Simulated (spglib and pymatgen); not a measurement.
# Y(MnSi)$_{2}$ in I4/mmm

Space group I4/mmm (No. 139); a = b = 3.880 Å, c = 10.501 Å, α = β = γ = 90.00°

```csv
atom,site,symmetry,x,y,z
Y,2a,4/mmm,0.0000,0.0000,0.0000
Mn,4d,-4m2,0.0000,0.5000,0.2500
Si,4e,4mm,0.0000,0.0000,0.3823
```

In the conventional cell, repeated periodically, the Si atom at (0.0000, 0.0000, 0.3823) of the first cell is replaced by Sc; no atom relaxes.

Task: Which space group has the crystal after this change?

Result: Tetragonal, point group 4mm (order 8, from 16), Pearson symbol tP10. Sites in one of the equivalent settings:

Space group P4mm (No. 99); a = b = 3.8803 Å, c = 10.5005 Å, α = β = γ = 90.00°

| atom | site | symmetry | x | y | z |
|---|---|---|---|---|---|
| Y | 1a | 4mm | 0.0000 | 0.0000 | 0.0000 |
| Mn | 2c | 2mm. | 0.0000 | 0.5000 | 0.2500 |
| Si | 1b | 4mm | 0.5000 | 0.5000 | 0.1177 |
| Sc | 1a | 4mm | 0.0000 | 0.0000 | 0.3823 |
| Y | 1b | 4mm | 0.5000 | 0.5000 | 0.5000 |
| Mn | 2c | 2mm. | 0.0000 | 0.5000 | 0.7500 |
| Si | 1a | 4mm | 0.0000 | 0.0000 | 0.6177 |
| Si | 1b | 4mm | 0.5000 | 0.5000 | 0.8823 |

The structure is the DFT-relaxed one (GGA, GGA+U or r2SCAN) of Materials Project entry mp-3854. Analysis: spglib and pymatgen, 0.01 Å.
